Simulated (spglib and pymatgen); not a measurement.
A powder of Er$_{2}$TeO$_{2}$ is tetragonal.

Simulated powder pattern, Fe Kα, λ = 1.93735 Å (kinematic, ideal powder, no thermal factors, no anomalous dispersion; the 18 strongest lines at most, above 1 %, up to 2θ = 90°):

```csv
2θ (°),I/Imax (%)
18.11,3.7
30.39,2.3
40.23,100
41.42,40
56.34,8.5
56.51,1.8
60.01,19
72.29,22
74.73,36
86.90,11
```

Task: Assign Miller indices and find the cell.

Result: Centring I, a = 3.8740 Å, b = 3.8740 Å, c = 12.3108 Å, α = 90.00°, β = 90.00°, γ = 90.00°. Lines: 18.11° (002), 30.39° (101), 40.23° (103), 41.42° (110), 56.34° (006), 56.51° (114), 60.01° (200), 72.29° (116), 74.73° (213), 86.90° (206). The structure behind the pattern has space group I4/mmm (No. 139); the lines alone need not fix it.

The structure is the DFT-relaxed one (GGA, GGA+U or r2SCAN) of Materials Project entry mp-1178355. By spglib and pymatgen, symprec 0.01 Å.
